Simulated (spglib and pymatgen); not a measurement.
The cell below is in an arbitrary setting: basis, origin, orientation and order of atoms are not standard.

```
Ba7Al4Sb9
1.0
  -20.52850     0.93561     9.33529
  -18.19425    -7.28502     2.57736
  -15.85652    -1.74996    14.21587
Al Ba Sb
8 14 18
Cartesian
-27.92891  -4.96592  13.33061
-24.53212  -2.46131  11.45717
-17.56422  -1.03482   9.03566
-45.07509  -5.97402  20.50957
-14.18190  -2.97853   6.87933
-26.05872  -1.58431  15.55207
-38.10720  -4.54753  18.08806
-36.58059  -5.42453  13.99316
-29.90551  -1.91606  13.76979
-33.32047  -4.68439  11.12585
-28.62120  -6.43905  10.05158
-17.51362  -3.29196   6.10980
-29.31884  -2.32445  18.41937
-13.48961  -1.50540  10.15836
 -6.01266  -0.37099   2.57896
-24.59719  -4.65249  14.10014
-32.73381  -5.09278  15.77544
-37.38245  -3.05047  21.34919
-36.09815  -7.57346  17.63098
-21.15379  -6.24576   8.44558
-20.95702  -1.69869  11.76436
-25.25686  -3.95837   8.19604
-25.39977  -7.63057   8.66352
-38.63747  -6.27435  20.00547
-38.65520  -5.74639  15.67744
-34.90529  -7.59890  14.12378
-30.49523  -5.52237  13.12106
-19.10475  -3.23756   9.17372
-23.00607  -4.70689  11.03622
-14.61902  -4.09563   4.40756
-39.85836  -2.48445  23.75563
-43.41288  -8.14087  20.62652
-27.49179  -3.84882  15.80238
-47.04224  -6.35765  22.30610
-11.61558  -2.42208   7.08888
-15.59707  -0.65119   7.23913
-23.98412  -1.26245  13.86779
-27.12239  -3.20094  11.46219
-35.51692  -3.80790  18.08304
-53.27721  -7.90295  25.71194
```

**Question.** Determine the space group and list the independent atoms.

**Answer.** Orthorhombic, point group mmm, Pearson symbol oP40; the primitive cell holds 40 atoms. Sites, in one of the equivalent choices of origin:

Space group Pmmn, origin choice 1 (No. 59); a = 10.895 Å, b = 18.382 Å, c = 7.270 Å, α = 90.00°, β = 90.00°, γ = 90.00°

| atom | site | symmetry | x | y | z |
|---|---|---|---|---|---|
| Ba | 4e | m.. | 0.0000 | 0.2844 | 0.5464 |
| Ba | 8g | 1 | 0.2249 | 0.3756 | 0.0483 |
| Ba | 2a | mm2 | 0.0000 | 0.0000 | 0.5904 |
| Al | 4e | m.. | 0.0000 | 0.1256 | 0.2408 |
| Al | 4f | .m. | 0.3239 | 0.0000 | 0.4394 |
| Sb | 8g | 1 | 0.2095 | 0.1297 | 0.4509 |
| Sb | 4e | m.. | 0.0000 | 0.2401 | 0.0229 |
| Sb | 2b | mm2 | 0.0000 | 0.5000 | 0.2928 |
| Sb | 2b | mm2 | 0.5000 | 0.0000 | 0.1688 |
| Sb | 2a | mm2 | 0.0000 | 0.0000 | 0.0499 |

Coordinates from mp-1195461 of the Materials Project (computed, not measured). Worked out with spglib and pymatgen to 0.01 Å.
